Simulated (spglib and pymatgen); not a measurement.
Space group Fmm2 (No. 42); a = 5.167 Å, b = 8.924 Å, c = 9.048 Å, α = β = γ = 90.00°

| atom | site | symmetry | x | y | z |
|---|---|---|---|---|---|
| Ca | 4a | mm2 | 0.0000 | 0.0000 | 0.9991 |
| B | 8c | m.. | 0.0000 | 0.2569 | 0.1663 |
| C | 8b | ..2 | 0.2500 | 0.2500 | 0.4180 |
| C | 8b | ..2 | 0.2500 | 0.2500 | 0.0788 |
| C | 8c | m.. | 0.0000 | 0.2513 | 0.3373 |

Q: Generate every atomic position in the conventional cell.

A: 36 atoms, in fractional coordinates:

| atom | x | y | z |
|---|---|---|---|
| Ca | 0.0000 | 0.0000 | 0.9991 |
| Ca | 0.0000 | 0.5000 | 0.4991 |
| Ca | 0.5000 | 0.0000 | 0.4991 |
| Ca | 0.5000 | 0.5000 | 0.9991 |
| B | 0.0000 | 0.2431 | 0.6663 |
| B | 0.0000 | 0.2569 | 0.1663 |
| B | 0.0000 | 0.7431 | 0.1663 |
| B | 0.0000 | 0.7569 | 0.6663 |
| B | 0.5000 | 0.2431 | 0.1663 |
| B | 0.5000 | 0.2569 | 0.6663 |
| B | 0.5000 | 0.7431 | 0.6663 |
| B | 0.5000 | 0.7569 | 0.1663 |
| C | 0.2500 | 0.2500 | 0.4180 |
| C | 0.2500 | 0.2500 | 0.9180 |
| C | 0.2500 | 0.7500 | 0.4180 |
| C | 0.2500 | 0.7500 | 0.9180 |
| C | 0.7500 | 0.2500 | 0.4180 |
| C | 0.7500 | 0.2500 | 0.9180 |
| C | 0.7500 | 0.7500 | 0.4180 |
| C | 0.7500 | 0.7500 | 0.9180 |
| C | 0.2500 | 0.2500 | 0.0788 |
| C | 0.2500 | 0.2500 | 0.5788 |
| C | 0.2500 | 0.7500 | 0.0788 |
| C | 0.2500 | 0.7500 | 0.5788 |
| C | 0.7500 | 0.2500 | 0.0788 |
| C | 0.7500 | 0.2500 | 0.5788 |
| C | 0.7500 | 0.7500 | 0.0788 |
| C | 0.7500 | 0.7500 | 0.5788 |
| C | 0.0000 | 0.2487 | 0.8373 |
| C | 0.0000 | 0.2513 | 0.3373 |
| C | 0.0000 | 0.7487 | 0.3373 |
| C | 0.0000 | 0.7513 | 0.8373 |
| C | 0.5000 | 0.2487 | 0.3373 |
| C | 0.5000 | 0.2513 | 0.8373 |
| C | 0.5000 | 0.7487 | 0.8373 |
| C | 0.5000 | 0.7513 | 0.3373 |

Structure: Materials Project mp-1227328, relaxed with DFT. Analysis: spglib and pymatgen, 0.01 Å.
